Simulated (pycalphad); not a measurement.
CALPHAD calculation (pycalphad, COST 507 light-alloy database (1999)), 1 atm. The database dates from 1999; later assessments differ in places, in temperatures and in the compounds included. Diffusion is slow at the low end, where real alloys seldom reach equilibrium.

Molar enthalpy of Fe-0.79Ti (at.%) in equilibrium (SER reference):

```csv
T (°C),H (kJ/mol),phases
1877,87.46,LIQUID
1777,82.86,LIQUID
1677,78.26,LIQUID
1627,75.96,LIQUID
1577,73.66,LIQUID
1477,55.64,BCC_A2
1427,53.61,BCC_A2
1377,51.60,BCC_A2
1277,47.48,BCC_A2 + FCC_A1
1177,43.56,FCC_A1 + BCC_A2
1077,39.90,FCC_A1 + BCC_A2
977,35.80,BCC_A2
877,31.71,BCC_A2
777,27.19,BCC_A2
677,21.82,BCC_A2
577,17.27,BCC_A2
477,13.24,BCC_A2 + LAVES_C14
377,9.65,BCC_A2 + LAVES_C14
277,6.42,BCC_A2 + LAVES_C14
```

Cooling from 1577 °C to 1477 °C, across the freezing range, releases 18.0 kJ/mol, or 323 J/g. The slope is 46 J/(mol K) in the liquid and 41 J/(mol K) just below the solidus, where it includes any heat of precipitation. Liquidus 1527 °C, solidus 1507 °C. Changes were sought between steps of 50 K, so a narrower field can be missed.

Database names, with the compositions (at.%) that they take in these runs: LAVES_C14: Fe 67 Ti 32. FCC_A1 is fcc; BCC_A2 is bcc.
